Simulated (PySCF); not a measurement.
Gas-phase reaction: 4 Cl2 + C2H4 + 2 C → 4 CHCl2

Computed with PySCF and rigid-rotor harmonic-oscillator thermochemistry at 1 bar. † marks an energy on the PBE0/def2-TZVP geometry and frequencies; other levels use their own. MP2 freezes the core. Open shells (unrestricted): C (multiplicity 3, electronic degeneracy 9), CHCl2 (multiplicity 2); the rest are closed-shell singlets. Spin-orbit splitting is ignored; it lowers the true energy and changes the entropy of C. CHCl2: computed as isolated molecules; such fragments, hydroxides, amides, oligomers or adducts are transient or little studied in the gas. MP2 isn't extrapolated to the basis-set limit; its ΔH°(298 K) is -1209.1 kJ in def2-SVP and -1176.4 kJ in def2-TZVPP. The harmonic model lacks anharmonicity and excited electronic states, which grow with temperature; levels with a mode under 35 cm⁻¹ are left out.

ΔH° and ΔS° at 298 K: HF/def2-TZVP† -935 kJ, -299 J/K; M06-2X/def2-TZVP† -1149 kJ, -299 J/K; MP2/def2-SVP† -1209 kJ, -299 J/K; PBE0/def2-TZVP -1244 kJ, -299 J/K; LDA/def2-TZVP† -1437 kJ, -299 J/K.

Question: With the heat capacities included, give log10 K (1 bar) at 500, 800, 1000, 1600, 1800 K from HF/def2-TZVP†, M06-2X/def2-TZVP†, MP2/def2-SVP†, PBE0/def2-TZVP, LDA/def2-TZVP†.

Answer: 
```tsv
T (K)	HF/def2-TZVP†	M06-2X/def2-TZVP†	MP2/def2-SVP†	PBE0/def2-TZVP	LDA/def2-TZVP†
500	82.0	104.3	110.6	114.3	134.4
800	45.4	59.3	63.3	65.6	78.1
1000	33.2	44.4	47.5	49.4	59.4
1600	15.0	21.9	23.9	25.1	31.4
1800	11.6	17.8	19.6	20.6	26.2
```
